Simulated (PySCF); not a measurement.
Input file for PySCF: R-M06-2X/def2-TZVPPD on PH3 (SMILES P) with ghost functions.

```python
from pyscf import gto, dft

mol = gto.M(
    atom='''
    P     0.16397396    0.56537248   -0.26263682
    H     1.43979831    0.92575185   -0.75946800
    H     0.14944184   -0.69933217   -0.89887504
    H    -0.54722378    1.21843160   -1.29842218
    ghost-N   -0.51249895    0.68986871    3.37457504
    ghost-C    0.25854681   -0.17148237    4.07743827
    ghost-O    0.22185178   -0.32639910    5.27839220
    ghost-H   -1.18208860    1.26085317    3.86451951
    ghost-H   -0.42783664    0.76359121    2.37227586
    ghost-H    0.94926959   -0.73903941    3.42613958
    ''',
    basis='def2-tzvppd',
    charge=0, spin=0, verbose=4, max_memory=1800)
mf = dft.RKS(mol, xc='m062x').density_fit(auxbasis='def2-universal-jkfit')
mf.grids.level = 4
mf.conv_tol = 1e-9
mf.max_cycle = 150
mf.kernel()
mf.dip_moment()
```

It printed:

```
PySCF version 2.14.0

[INPUT] verbose = 4
[INPUT] num. atoms = 10
[INPUT] num. electrons = 18
[INPUT] charge = 0
[INPUT] spin (= nelec alpha-beta = 2S) = 0
[INPUT] symmetry False subgroup None
[INPUT] Mole.unit = angstrom
[INPUT] Symbol           X                Y                Z      unit          X                Y                Z       unit  Magmom
[INPUT]  1 P      0.163973960000   0.565372480000  -0.262636820000 AA    0.309865875960   1.068399145566  -0.496311660027 Bohr   0.0
[INPUT]  2 H      1.439798310000   0.925751850000  -0.759468000000 AA    2.720824480512   1.749417455809  -1.435186520371 Bohr   0.0
[INPUT]  3 H      0.149441840000  -0.699332170000  -0.898875040000 AA    0.282404149151  -1.321546271398  -1.698627645807 Bohr   0.0
[INPUT]  4 H     -0.547223780000   1.218431600000  -1.298422180000 AA   -1.034103073049   2.302502025516  -2.453662314261 Bohr   0.0
[INPUT]  5 GHOST-N  -0.512498950000   0.689868710000   3.374575040000 AA   -0.968482654627   1.303662923807   6.377022612393 Bohr   0.0
[INPUT]  6 GHOST-C   0.258546810000  -0.171482370000   4.077438270000 AA    0.488582661280  -0.324054714491   7.705241620120 Bohr   0.0
[INPUT]  7 GHOST-O   0.221851780000  -0.326399100000   5.278392200000 AA    0.419239104447  -0.616804906305   9.974715636040 Bohr   0.0
[INPUT]  8 GHOST-H  -1.182088600000   1.260853170000   3.864519510000 AA   -2.233823708971   2.382667174590   7.302883476938 Bohr   0.0
[INPUT]  9 GHOST-H  -0.427836640000   0.763591210000   2.372275860000 AA   -0.808494075654   1.442978258025   4.482951667317 Bohr   0.0
[INPUT] 10 GHOST-H   0.949269590000  -0.739039410000   3.426139580000 AA    1.793859543478  -1.396582080160   6.474465470732 Bohr   0.0

nuclear repulsion = 17.582039682628
number of shells = 98
number of NR pGTOs = 342
number of NR cGTOs = 264
basis = def2-tzvppd
ecp = {}


******** <class 'pyscf.df.df_jk.DFRKS'> ********
method = DFRKS
initial guess = minao
damping factor = 0
level_shift factor = 0
DIIS = <class 'pyscf.scf.diis.CDIIS'>
diis_start_cycle = 1
diis_space = 8
diis_damp = 0
SCF conv_tol = 1e-09
SCF conv_tol_grad = None
SCF max_cycles = 150
direct_scf = False
XC library pyscf.dft.libxc version 7.1.2
    S. Lehtola, C. Steigemann, M. J. T. Oliveira, and M. A. L. Marques,  SoftwareX 7, 1–5 (2018)
XC functionals = m062x
    Y. Zhao and D. G. Truhlar,  Theor. Chem. Acc. 120, 215 (2008)
    Y. Zhao and D. G. Truhlar,  Theor. Chem. Acc. 120, 215 (2008)
radial grids:
    Treutler-Ahlrichs [JCP 102, 346 (1995); DOI:10.1063/1.469408] (M4) radial grids

becke partition: Becke, JCP 88, 2547 (1988); DOI:10.1063/1.454033
pruning grids: <function nwchem_prune>
grids dens level: 4
symmetrized grids: False
atomic radii adjust function: <function treutler_atomic_radii_adjust>
small_rho_cutoff = 0
Set gradient conv threshold to 3.16228e-05
Initial guess from minao.
tot grids = 208072
******** <class 'pyscf.df.df.DF'> ********
auxbasis = def2-universal-jkfit
init E= -342.924607383131
  HOMO = -0.301751080406305  LUMO = 0.00312687601492672  gap/eV = 8.29615
cycle= 1 E= -343.118741529979  delta_E= -0.194  |g|= 0.112  |ddm|= 1.42
  HOMO = -0.3176602909666  LUMO = 0.014901163418843  gap/eV = 9.04946
cycle= 2 E= -343.122477856106  delta_E= -0.00374  |g|= 0.0433  |ddm|= 0.173
  HOMO = -0.329031965134842  LUMO = 0.0138730995341048  gap/eV = 9.33092
cycle= 3 E= -343.122999859804  delta_E= -0.000522  |g|= 0.0136  |ddm|= 0.0576
  HOMO = -0.325723497304978  LUMO = 0.0143347466192761  gap/eV = 9.25346
cycle= 4 E= -343.123052485525  delta_E= -5.26e-05  |g|= 0.00303  |ddm|= 0.0182
  HOMO = -0.326037294792368  LUMO = 0.0143086817441856  gap/eV = 9.26129
cycle= 5 E= -343.123054824093  delta_E= -2.34e-06  |g|= 0.000438  |ddm|= 0.00468
  HOMO = -0.325952441724234  LUMO = 0.0143215320893982  gap/eV = 9.25933
cycle= 6 E= -343.123054910356  delta_E= -8.63e-08  |g|= 0.000119  |ddm|= 0.00117
  HOMO = -0.325983783567053  LUMO = 0.0143172691772066  gap/eV = 9.26006
cycle= 7 E= -343.12305491629  delta_E= -5.93e-09  |g|= 1.95e-05  |ddm|= 0.000283
  HOMO = -0.325981112964891  LUMO = 0.014317759527726  gap/eV = 9.26000
cycle= 8 E= -343.123054916423  delta_E= -1.33e-10  |g|= 1.71e-06  |ddm|= 4.67e-05
  HOMO = -0.325981541552357  LUMO = 0.0143177077009407  gap/eV = 9.26001
Extra cycle  E= -343.123054916426  delta_E= -2.39e-12  |g|= 5.11e-07  |ddm|= 8.18e-06
converged SCF energy = -343.123054916426
Dipole moment(X, Y, Z, Debye):  0.15527, -0.07043, -0.61217
```

The run converged.

Cost: around 70 core-seconds (rough).
